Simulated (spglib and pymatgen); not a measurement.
Space group Fd-3m, origin choice 1 (No. 227); a = 10.4041 Å, b = 10.4041 Å, c = 10.4041 Å, α = 90.00°, β = 90.00°, γ = 90.00°

| atom | site | symmetry | x | y | z |
|---|---|---|---|---|---|
| Ca | 16d | .-3m | 0.6250 | 0.6250 | 0.6250 |
| Ta | 16c | .-3m | 0.1250 | 0.1250 | 0.1250 |
| O | 48f | 2.mm | 0.0000 | 0.0000 | 0.2098 |
| F | 8b | -43m | 0.5000 | 0.5000 | 0.5000 |

### Question
How many optical modes are there at Γ, of which symmetry, and which show in IR and Raman spectra?

### Answer
Point group m-3m, 22 atoms in the primitive cell, 66 modes. Γ = A1g + Eg + 2T1g + 4T2g + 3A2u + 3Eu + 8T1u + 4T2u. Acoustic: T1u. IR active: 7T1u. Raman active: A1g + Eg + 4T2g. Silent: 2T1g + 3A2u + 3Eu + 4T2u. (Labels as in phonopy's character tables, standard setting.)

### Question
Which tensor components does the point group allow?

### Answer
| Item | Value |
|---|---|
| Point group | m-3m |
| Centre of inversion | yes |
| Chiral (Sohncke) group | no |
| Spontaneous polarisation | forbidden |
| Dielectric tensor | 1 independent; non-zero ε11, ε22, ε33 |
| Piezoelectric tensor | all zero |
| Elastic tensor | 3 independent; non-zero C11, C12, C13, C22, C23, C33, C44, C55, C66 |

(Cartesian frame: a along x, b in the xy plane; Voigt indices.)

Structure: Materials Project mp-14560, relaxed with DFT. (spglib and pymatgen; tolerance 0.01 Å.)
